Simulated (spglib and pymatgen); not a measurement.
Na2Ge2Se5 in Cmcm

```cif
data_Ge16Na16Se40
_chemical_formula_sum 'Na16 Ge16 Se40'
_space_group_name_H-M_alt 'Cmcm'
_space_group_IT_number 63
_space_group_name_Hall '-C 2c 2'
_cell_length_a 13.33321
_cell_length_b 13.53853
_cell_length_c 11.07985
_cell_angle_alpha 90.000
_cell_angle_beta 90.000
_cell_angle_gamma 90.000
loop_
_space_group_symop_operation_xyz
  'x, y, z'
  '-x, -y, -z'
  '-x, -y, z+1/2'
  'x, y, -z+1/2'
  'x, -y, -z'
  '-x, y, z'
  '-x, y, -z+1/2'
  'x, -y, z+1/2'
  'x+1/2, y+1/2, z'
  '-x+1/2, -y+1/2, -z'
  '-x+1/2, -y+1/2, z+1/2'
  'x+1/2, y+1/2, -z+1/2'
  'x+1/2, -y+1/2, -z'
  '-x+1/2, y+1/2, z'
  '-x+1/2, y+1/2, -z+1/2'
  'x+1/2, -y+1/2, z+1/2'
loop_
_atom_site_label
_atom_site_type_symbol
_atom_site_symmetry_multiplicity
_atom_site_Wyckoff_symbol
_atom_site_fract_x
_atom_site_fract_y
_atom_site_fract_z
_atom_site_occupancy
Na1 Na 8 g 0.32600 0.25140 0.25000 1
Na2 Na 8 e 0.14440 0.00000 0.00000 1
Ge1 Ge 8 g 0.14030 0.45460 0.25000 1
Ge2 Ge 8 f 0.00000 0.25620 0.07930 1
Se1 Se 8 g 0.21790 0.05020 0.25000 1
Se2 Se 8 f 0.00000 0.15590 0.58780 1
Se3 Se 4 c 0.00000 0.15140 0.25000 1
Se4 Se 16 h 0.14960 0.35280 0.07430 1
Se5 Se 4 c 0.00000 0.56030 0.25000 1
```

Task: Decompose the zone-centre vibrations into irreducible representations and say which are IR or Raman active.

Result: Point group mmm, 36 atoms in the primitive cell, 108 modes. Γ = 16Ag + 15B1g + 10B2g + 13B3g + 9Au + 14B1u + 17B2u + 14B3u. Acoustic: B1u + B2u + B3u. IR active: 13B1u + 16B2u + 13B3u. Raman active: 16Ag + 15B1g + 10B2g + 13B3g. Silent: 9Au. (Labels as in phonopy's character tables, standard setting.)

Structure: Materials Project mp-18619, relaxed with DFT. (spglib and pymatgen; tolerance 0.01 Å.)
